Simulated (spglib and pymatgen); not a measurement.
Space group P2₁/c (No. 14); a = 5.9126 Å, b = 5.9247 Å, c = 7.6263 Å, α = γ = 90.00°, β = 117.98°

| atom | site | symmetry | x | y | z |
|---|---|---|---|---|---|
| Ca | 4e | 1 | 0.7961 | 0.1288 | 0.1125 |
| Si | 4e | 1 | 0.2433 | 0.3763 | 0.0572 |
| Pt | 4e | 1 | 0.3769 | 0.1061 | 0.3093 |

### Question
List all atoms of the conventional cell.

### Answer
12 atoms, in fractional coordinates:

```tsv
atom	x	y	z
Ca	0.2039	0.6288	0.3875
Ca	0.2039	0.8712	0.8875
Ca	0.7961	0.1288	0.1125
Ca	0.7961	0.3712	0.6125
Si	0.2433	0.1237	0.5572
Si	0.2433	0.3763	0.0572
Si	0.7567	0.6237	0.9428
Si	0.7567	0.8763	0.4428
Pt	0.3769	0.1061	0.3093
Pt	0.3769	0.3939	0.8093
Pt	0.6231	0.6061	0.1907
Pt	0.6231	0.8939	0.6907
```

The structure is the DFT-relaxed one (GGA, GGA+U or r2SCAN) of Materials Project entry mp-8982. (spglib and pymatgen; tolerance 0.01 Å.)
